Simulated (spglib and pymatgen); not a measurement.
```
CELL_PARAMETERS angstrom
      6.95877     4.01764     1.94704
     -6.95877     4.01764     1.94704
      0.00000    -8.03529     1.94704
ATOMIC_POSITIONS crystal
  La 0.03319 0.40814 0.28328
  La 0.96681 0.59186 0.71672
  La 0.28328 0.03319 0.40814
  La 0.71672 0.96681 0.59186
  La 0.40814 0.28328 0.03319
  La 0.59186 0.71672 0.96681
  Pt 0.00000 0.00000 0.00000
  Pt 0.50000 0.50000 0.50000
  Pt 0.05816 0.22227 0.55857
  Pt 0.94184 0.77773 0.44143
  Pt 0.55857 0.05816 0.22227
  Pt 0.44143 0.94184 0.77773
  Pt 0.22227 0.55857 0.05816
  Pt 0.77773 0.44143 0.94184
```

Question: Give the reciprocal lattice vectors (with 2π) and the volume of the Brillouin zone.

Answer: rows in 1/Å:
```
 0.4515   0.2606   1.0757
-0.4515   0.2606   1.0757
 0.0000  -0.5213   1.0757
```

Zone volume 0.7595 Å⁻³.

Question: How many irreducible k-points remain of a Γ-centred 4×4×4 mesh, with time reversal?

Answer: 14 of 64.

Structure: Materials Project mp-1104856, relaxed with DFT. Worked out with spglib and pymatgen to 0.01 Å.
